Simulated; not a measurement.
Short convergence ladders for Pb (Fm-3m, 1 atom in the cell)

```
Pb
1.0
    0.00000     2.46758     2.46758
    2.46758     0.00000     2.46758
    2.46758     2.46758     0.00000
Pb
1
Direct
  0.00000   0.00000   0.00000
```

Base method: PBE (plane waves, PAW).

Base settings: basis.ecutwfc = 420 eV; kpoints.mp_grid.grid = 12 12 12; hamiltonian.xc = pbe; hamiltonian.pseudopotentials = {kind: paw} (the program's default PAW files); scf.occupations.method = gaussian; scf.occupations.width = 0.1 eV.

The count of work is k-points × plane waves × bands × iterations; it is no time. 

**The cutoff for other potential files**

Level: DFT, PBE, plane waves, norm-conserving files (source: dft).

In this ladder: hamiltonian.pseudopotentials = {kind: nc, source: dft}.

The second cell is the first with its lattice scaled by 0.98.

The mesh stays at the base's, so the ladder's end is converged at best in this setting alone.

The first pressure column holds the program's estimate of the finite-basis (Pulay) stress, which hides part of the cutoff error; the other is without it.

```tsv
basis.ecutwfc	free energy less the last step's (meV/atom)	energy of the compressed cell less the first (meV/atom)	pressure (GPa)	pressure without the Pulay estimate (GPa)	count of work / last
380 eV	9499.78	47.10	2.14	-222.86	0.083
470 eV	1621.35	47.81	2.87	-56.29	0.13
595 eV	59.50	53.62	3.18	-0.90	0.18
720 eV	0.90	53.88	3.20	3.18	0.25
850 eV	0.57	53.88	3.20	3.19	0.31
1020 eV	0.42	53.88	3.20	3.20	0.41
1275 eV	0.10	53.88	3.20	3.20	0.57
1700 eV	0.00	53.88	3.20	3.20	1.0
```

Coarsest basis.ecutwfc that holds the free energy within 5 meV/atom of the last step, with all finer ones: 720 eV, at 0.25 of the last step's count of work; the step before is off by 60 meV/atom.

Coarsest basis.ecutwfc that holds the pressure without the Pulay estimate within 1 GPa of the last step, with all finer ones: 720 eV, at 0.25 of the last step's count of work; the step before is off by 4.1 GPa.

Coarsest basis.ecutwfc that holds the energy of the compressed cell less the first within 1 meV/atom of the last step, with all finer ones: 595 eV, at 0.18 of the last step's count of work; the step before is off by 6.1 meV/atom.

The energy difference between the two cells stays within 1 meV/atom of the last step's from 595 eV on, the total only from 720 eV on: much of the error is common to both cells and cancels.

At the lowest cutoff the pressure without the Pulay estimate lies 226 GPa under the last step's, the usual sign of Pulay stress in an incomplete plane-wave basis.

**The relaxed cell against the cutoff**

In this ladder: relax = cell and atoms.

The mesh stays at the base's, so the ladder's end is converged at best in this setting alone.

| basis.ecutwfc | relaxed volume (Å³/atom) | relaxation steps |
|---|---|---|
| 210 eV | 31.707 | 25 |
| 250 eV | 32.095 | 24 |
| 295 eV | 32.250 | 11 |
| 355 eV | 32.195 | 6 |
| 420 eV | 32.212 | 5 |
| 505 eV | 32.211 | 4 |
| 630 eV | 32.213 | 4 |
| 840 eV | 32.213 | 4 |

Coarsest basis.ecutwfc that holds the relaxed volume within 0.064 Å³/atom of the last step, with all finer ones: 295 eV; the step before is off by 0.12 Å³/atom.

At the lowest cutoff the cell relaxes to a volume 1.6 % smaller than at the highest. The program relaxes on a stress corrected for the finite basis.

On the base run: the starting cell has typed, rounded lattice constants, without a prior relaxation at this level. Its lattice was rescaled by up to half a per cent.

Keys are those of the program.
